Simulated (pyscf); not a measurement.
Structures and frequencies: ωB97X-D3(BJ)/def2-SVP in PySCF.

Q: What is the homolytic dissociation enthalpy (298 K, ωB97M-D3(BJ)/def2-TZVP) of the F–Si bond of F–Si(SiH₃)(SiH₃)–SiH₂–SiH₃, to F• + H₃Si–SiH₂–Si•(SiH₃)–SiH₃?

A: F–Si to F• + H₃Si–SiH₂–Si•(SiH₃)–SiH₃: 566.9 kJ/mol. The 7 functionals that were run give +545.5 (PBE0-D3(BJ)) to +568.5 kJ/mol (PBE). Other isomers of H₃Si–SiH₂–Si•(SiH₃)–SiH₃ were not searched in full and may lie lower. Left out: the spin-orbit lowering of F.
